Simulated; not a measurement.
## Cu2Te: a form to analyse

```
CELL_PARAMETERS angstrom
      0.00000     3.08859     3.08859
      3.08859     0.00000     3.08859
      3.08859     3.08859     0.00000
ATOMIC_POSITIONS crystal
  Te 0.00000 0.00000 0.00000
  Cu 0.25000 0.25000 0.25000
  Cu 0.75000 0.75000 0.75000
```

### Question
Give the reciprocal lattice vectors (with 2π) and the volume of the Brillouin zone.

### Answer
rows in 1/Å:
```
-1.0172   1.0172   1.0172
 1.0172  -1.0172   1.0172
 1.0172   1.0172  -1.0172
```

Zone volume 4.209 Å⁻³.

### Question
How many irreducible k-points remain of a Γ-centred 6×6×6 mesh, with time reversal?

### Answer
16 of 216.

Relaxed structure: HSE06, not spin-polarised, no dispersion term. This is a model phase: the elements were set into a structure type, and it need not exist. Worked out with spglib and pymatgen to 0.01 Å.
